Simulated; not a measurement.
## Convergence study of the k-point mesh for KBr (I4mm, 2 atoms in the cell)

```xyz
2
Lattice="0.0000 3.2835 3.2835 3.2835 0.0000 3.2835 3.2835 3.2835 0.0000" Properties=species:S:1:pos:R:3 pbc="T T T"
K      0.0000     0.0000     0.0500
Br     3.2835     3.2835     3.2835
```

Method of the run: PBE (plane waves, PAW).

Base settings: basis.ecutwfc = 420 eV; kpoints.mp_grid.grid = 7 7 7; hamiltonian.xc = pbe; hamiltonian.pseudopotentials = {kind: paw} (the program's default PAW files); scf.occupations.method = fermi_dirac; scf.occupations.width = 0.01 eV.

The second cell is the first with its lattice scaled by 0.98.

Only quantities that move along the ladder and can be compared are tabulated.

The count of work is k-points × plane waves × bands × iterations; it is no time. 

The starting cell has typed, rounded lattice constants, without a prior relaxation at this level. Its lattice was rescaled by up to half a per cent. One atom was moved a little off its site on purpose. The program's pressure includes its estimate of the finite-basis (Pulay) stress.

```csv
kpoints.mp_grid.grid,free energy less the last step's (meV/atom),energy of the compressed cell less the first (meV/atom),pressure (GPa),gap on the mesh (eV),count of work / last
2 2 2,54.23,28.46,1.55,4.440,0.0073
3 3 3,2.85,21.18,1.03,4.474,0.015
4 4 4,0.23,20.68,1.00,4.477,0.024
5 5 5,0.02,20.63,0.99,4.477,0.033
6 6 6,0.00,20.62,0.99,4.477,0.055
7 7 7,0.00,20.62,0.99,4.477,0.073
8 8 8,0.00,20.62,0.99,4.477,0.11
9 9 9,0.00,20.62,0.99,4.477,0.14
10 10 10,0.00,20.62,0.99,4.477,0.19
11 11 11,0.00,20.62,0.99,4.477,0.23
13 13 13,0.00,20.62,0.99,4.477,0.36
14 14 14,0.00,20.62,0.99,4.477,0.44
15 15 15,0.00,20.62,0.99,4.477,0.52
17 17 17,0.00,20.62,0.99,4.477,0.74
19 19 19,0.00,20.62,0.99,4.477,1.0
```

Coarsest kpoints.mp_grid.grid that holds the pressure within 0.5 GPa of the last step, with all finer ones: 3 3 3, at 0.015 of the last step's count of work; the step before is off by 0.55 GPa.

Coarsest kpoints.mp_grid.grid that holds the free energy within 1 meV/atom of the last step, with all finer ones: 4 4 4, at 0.024 of the last step's count of work; the step before is off by 2.8 meV/atom.

The energy difference between the two cells stays within 1 meV/atom of the last step's from 3 3 3 on, the total only from 4 4 4 on: much of the error is common to both cells and cancels.

Keys are those of the program.
